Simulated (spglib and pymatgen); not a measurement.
Space group C2/m (No. 12); a = 18.745 Å, b = 6.250 Å, c = 12.519 Å, α = γ = 90.00°, β = 112.59°

| atom | site | symmetry | x | y | z |
|---|---|---|---|---|---|
| Rb | 4i | m | 0.0048 | 0.0000 | 0.6807 |
| Rb | 4i | m | 0.1716 | 0.5000 | 0.3279 |
| Ce | 4i | m | 0.2981 | 0.0000 | 0.1863 |
| Cu | 8j | 1 | 0.1439 | 0.2537 | 0.0015 |
| Cu | 4g | 2 | 0.0000 | 0.2477 | 0.0000 |
| Te | 8j | 1 | 0.1412 | 0.2540 | 0.5802 |
| Te | 4i | m | 0.2769 | 0.5000 | 0.1020 |
| Te | 4i | m | 0.1164 | 0.0000 | 0.1459 |
| Te | 4i | m | 0.4594 | 0.0000 | 0.1452 |

Q: Compute the powder pattern for Cu Kα radiation (λ = 1.54184 Å).

A: Simulated powder pattern, Cu Kα, λ = 1.54184 Å (kinematic, ideal powder, no thermal factors, no anomalous dispersion; the 30 strongest lines at most, above 1 %, up to 2θ = 90°):

| 2θ (°) | d (Å) | I/Imax (%) | hkl |
|---|---|---|---|
| 7.65 | 11.559 | 100 | (001) |
| 10.15 | 8.718 | 12 | (-2 0 1) |
| 18.94 | 4.686 | 19 | (-4 0 1) |
| 20.09 | 4.420 | 12 | (-1 1 2) |
| 24.32 | 3.660 | 33 | (311) |
| 26.51 | 3.362 | 53 | (-3 1 3) |
| 28.56 | 3.125 | 20 | (-2 0 4)+(020) |
| 28.76 | 3.105 | 12 | (203) |
| 28.80 | 3.100 | 27 | (-6 0 2) |
| 28.88 | 3.092 | 15 | (-6 0 1) |
| 29.44 | 3.034 | 27 | (312) |
| 29.61 | 3.017 | 11 | (021) |
| 30.77 | 2.906 | 14 | (-6 0 3) |
| 31.00 | 2.885 | 14 | (600) |
| 32.32 | 2.770 | 16 | (-2 2 2) |
| 32.39 | 2.764 | 13 | (221) |
| 32.57 | 2.749 | 49 | (022) |
| 32.70 | 2.739 | 16 | (-1 1 4) |
| 35.34 | 2.540 | 19 | (-4 2 2) |
| 35.43 | 2.533 | 22 | (420) |
| 36.39 | 2.469 | 13 | (114) |
| 37.04 | 2.427 | 19 | (023)+(-7 1 1) |
| 39.50 | 2.282 | 19 | (-6 0 5) |
| 39.93 | 2.258 | 21 | (602) |
| 41.01 | 2.201 | 32 | (-6 2 2) |
| 41.07 | 2.198 | 33 | (-6 2 1) |
| 42.61 | 2.122 | 16 | (024) |
| 49.01 | 1.858 | 15 | (025)+(-1 3 3) |
| 59.13 | 1.562 | 17 | (040) |
| 59.15 | 1.562 | 12 | (-12 0 3) |

Structure: Materials Project mp-581778, relaxed with DFT. By spglib and pymatgen, symprec 0.01 Å.
